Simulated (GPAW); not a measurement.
# Calculated records

**Quasiparticle gap of AsSI (1T monolayer (Janus)) in GPAW**

The cell holds 3 atoms: 1 As, 1 S and 1 I. Its edges and angles: a = 3.746 Å, b = 3.746 Å, c = 13.900 Å, α = 90.0°, β = 90.0°, γ = 120.0°. Vacuum lies along c.

```yaml
method: DFT, LDA, plane waves, PAW (and 1 further level or step)
program: GPAW 26.7.0
settings_of_one_run: cutoff 550 eV, GPAW PAW setups 1.2.1 data release, 9×9×1 k-mesh
cost: 5 runs, 4.2 min in all on 4 MPI ranks of Arm Neoverse V2, shared host (the runs of this entry)
notes: Values taken over the cell’s volume include its vacuum. The start is a generated structure, not a measured one. Limits: no spin-orbit coupling. Bands and cutoff are finite, so the gap is not at the basis limit. The miss can reach some tenths of an eV and take either sign; the mesh is an error of its own.
lda_gap: 1.59 eV, indirect
g0w0_gap_on_the_mesh: 2.45 eV
gw_settings: 9×9×1 mesh, 127 bands, screening to 48 eV, full frequency, Hilbert transform
known_limits: not at the basis limit; no spin-orbit coupling
```

G0W0 moves the gap on the mesh from 1.59 eV to 2.45 eV (+0.85 eV), with Z of 0.73 and 0.75 at the edges. Only 2 of the mesh's irreducible points were corrected, so a valley elsewhere could overtake.

[Paths, hosts, dates, memory and timing lines, banners, echoed tables and standing remarks are left out of the program output.]

[Logs are printed without paths, hosts, clocks, repeated set-up lines and the standing remarks that a program may print on its own settings, such as how far it seeks lower states.]

[Runs of the session that timed out or met a known fault of the program may be left out.]

[Hosts, paths, dates, database ids (printed as entryN), source tags and the programs' standing remarks are cut or masked in the printed files.]
